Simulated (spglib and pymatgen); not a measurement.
# PrVGe3: a form to analyse

```cif
data_Ge6Pr2V2
_chemical_formula_sum 'Pr2 V2 Ge6'
_space_group_name_H-M_alt 'P63/mmc'
_space_group_IT_number 194
_space_group_name_Hall '-P 6c 2c'
_cell_length_a 6.23426
_cell_length_b 6.23426
_cell_length_c 5.77359
_cell_angle_alpha 90.000
_cell_angle_beta 90.000
_cell_angle_gamma 120.000
loop_
_atom_site_label
_atom_site_type_symbol
_atom_site_symmetry_multiplicity
_atom_site_Wyckoff_symbol
_atom_site_fract_x
_atom_site_fract_y
_atom_site_fract_z
_atom_site_occupancy
Pr1 Pr 2 c 0.33333 0.66667 0.25000 1
V1 V 2 a 0.00000 0.00000 0.00000 1
Ge1 Ge 6 h 0.39428 0.19714 0.25000 1
```

### Question
List the strongest reflections for Cu Kα radiation (λ = 1.54184 Å).

### Answer
Simulated powder pattern, Cu Kα, λ = 1.54184 Å (kinematic, ideal powder, no thermal factors, no anomalous dispersion; the 30 strongest lines at most, above 1 %, up to 2θ = 90°):

```json
[
 {"2θ (°)": "16.42", "d (Å)": "5.399", "I/Imax (%)": "3.3", "hkl": "(1 0 -1 0)"},
 {"2θ (°)": "22.55", "d (Å)": "3.943", "I/Imax (%)": "2.6", "hkl": "(1 0 -1 1)"},
 {"2θ (°)": "28.64", "d (Å)": "3.117", "I/Imax (%)": "23", "hkl": "(1 1 -2 0)"},
 {"2θ (°)": "30.98", "d (Å)": "2.887", "I/Imax (%)": "32", "hkl": "(0002)"},
 {"2θ (°)": "33.19", "d (Å)": "2.700", "I/Imax (%)": "12", "hkl": "(2 0 -2 0)"},
 {"2θ (°)": "35.26", "d (Å)": "2.546", "I/Imax (%)": "23", "hkl": "(1 0 -1 2)"},
 {"2θ (°)": "36.75", "d (Å)": "2.445", "I/Imax (%)": "100", "hkl": "(2 0 -2 1)"},
 {"2θ (°)": "44.39", "d (Å)": "2.041", "I/Imax (%)": "6.6", "hkl": "(2 1 -3 0)"},
 {"2θ (°)": "46.03", "d (Å)": "1.972", "I/Imax (%)": "31", "hkl": "(2 0 -2 2)"},
 {"2θ (°)": "47.24", "d (Å)": "1.924", "I/Imax (%)": "16", "hkl": "(2 1 -3 1)"},
 {"2θ (°)": "50.73", "d (Å)": "1.800", "I/Imax (%)": "2.1", "hkl": "(3 0 -3 0)"},
 {"2θ (°)": "53.32", "d (Å)": "1.718", "I/Imax (%)": "9.3", "hkl": "(3 0 -3 1)"},
 {"2θ (°)": "58.94", "d (Å)": "1.567", "I/Imax (%)": "25", "hkl": "(2 0 -2 3)"},
 {"2θ (°)": "59.29", "d (Å)": "1.559", "I/Imax (%)": "16", "hkl": "(2 2 -4 0)"},
 {"2θ (°)": "64.26", "d (Å)": "1.449", "I/Imax (%)": "5.6", "hkl": "(3 1 -4 1)"},
 {"2θ (°)": "64.57", "d (Å)": "1.443", "I/Imax (%)": "6.4", "hkl": "(0004)"},
 {"2θ (°)": "66.82", "d (Å)": "1.400", "I/Imax (%)": "5.6", "hkl": "(2 1 -3 3)"},
 {"2θ (°)": "68.41", "d (Å)": "1.371", "I/Imax (%)": "10", "hkl": "(2 2 -4 2)"},
 {"2θ (°)": "70.90", "d (Å)": "1.329", "I/Imax (%)": "8.3", "hkl": "(3 1 -4 2)"},
 {"2θ (°)": "71.82", "d (Å)": "1.314", "I/Imax (%)": "3.7", "hkl": "(3 0 -3 3)"},
 {"2θ (°)": "71.83", "d (Å)": "1.314", "I/Imax (%)": "9.0", "hkl": "(4 0 -4 1)"},
 {"2θ (°)": "72.11", "d (Å)": "1.310", "I/Imax (%)": "3.0", "hkl": "(1 1 -2 4)"},
 {"2θ (°)": "74.55", "d (Å)": "1.273", "I/Imax (%)": "2.3", "hkl": "(2 0 -2 4)"},
 {"2θ (°)": "76.98", "d (Å)": "1.239", "I/Imax (%)": "2.0", "hkl": "(3 2 -5 0)"},
 {"2θ (°)": "78.17", "d (Å)": "1.223", "I/Imax (%)": "2.8", "hkl": "(4 0 -4 2)"},
 {"2θ (°)": "81.43", "d (Å)": "1.182", "I/Imax (%)": "2.9", "hkl": "(3 1 -4 3)"},
 {"2θ (°)": "81.74", "d (Å)": "1.178", "I/Imax (%)": "3.2", "hkl": "(4 1 -5 0)"},
 {"2θ (°)": "83.80", "d (Å)": "1.154", "I/Imax (%)": "2.2", "hkl": "(4 1 -5 1)"},
 {"2θ (°)": "85.26", "d (Å)": "1.138", "I/Imax (%)": "9.5", "hkl": "(3 2 -5 2)"},
 {"2θ (°)": "88.47", "d (Å)": "1.105", "I/Imax (%)": "5.3", "hkl": "(4 0 -4 3)"}
]
```

Structure: Materials Project mp-978084, relaxed with DFT. (spglib and pymatgen; tolerance 0.01 Å.)
